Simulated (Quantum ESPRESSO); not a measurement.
Quadrupole interaction in Ba2SrSeO6

```
Ba2SrO6Se
1.0
    0.00000     4.24088     4.24088
    4.24088     0.00000     4.24088
    4.24088     4.24088     0.00000
Ba Sr Se O
2 1 1 6
Direct
  0.25000   0.25000   0.25000
  0.75000   0.75000   0.75000
  0.50000   0.50000   0.50000
  0.00000   0.00000   0.00000
  0.78276   0.21724   0.21724
  0.21724   0.78276   0.78276
  0.21724   0.78276   0.21724
  0.78276   0.21724   0.78276
  0.21724   0.21724   0.78276
  0.78276   0.78276   0.21724
```
The cell comes from the Materials Project (a computed structure). It is Ba2SrSeO6 in Fm-3m; whether this form has been observed was not checked. Stability against distortions was not tested. Forces on the atoms reach 0.23 eV/Å at this level.

Principal values are ordered |Vxx| ≤ |Vyy| ≤ |Vzz|, η = (Vxx − Vyy)/Vzz, and C_Q = eQVzz/h is given by its size. Cores are frozen. Against all-electron runs on small test molecules, this scheme's |Vzz| missed by −2 to +6 % on O.

Quadrupole moments taken as inputs (sizes, barn, from the tables of PySCF and pymatgen): ¹³⁷Ba 0.245, ⁸⁷Sr 0.305, ¹⁷O 0.0256.

Problem. What do the calculations give at each independent site (field gradients by a PBE PAW density (pw.x of a modified build of Quantum ESPRESSO, JTH datasets) with the all-electron reconstruction of Petrilli and co-workers, 22.5 Ha, k-mesh 5×5×5 through Γ)?

Solution. 
| site | site symmetry | Vzz (10²¹ V/m²) | η_Q | ∣C_Q∣ (MHz) |
|---|---|---|---|---|
| Ba (atoms 1, 2) | -43m | 0 | – | 0 (¹³⁷Ba) |
| Sr (atom 3) | m-3m | 0 | – | 0 (⁸⁷Sr) |
| Se (atom 4) | m-3m | 0 | – | – |
| O (atoms 5, 6, 7, 8, 9, 10) | 4mm | 14.23 | 0.00 | 8.81 (¹⁷O) |
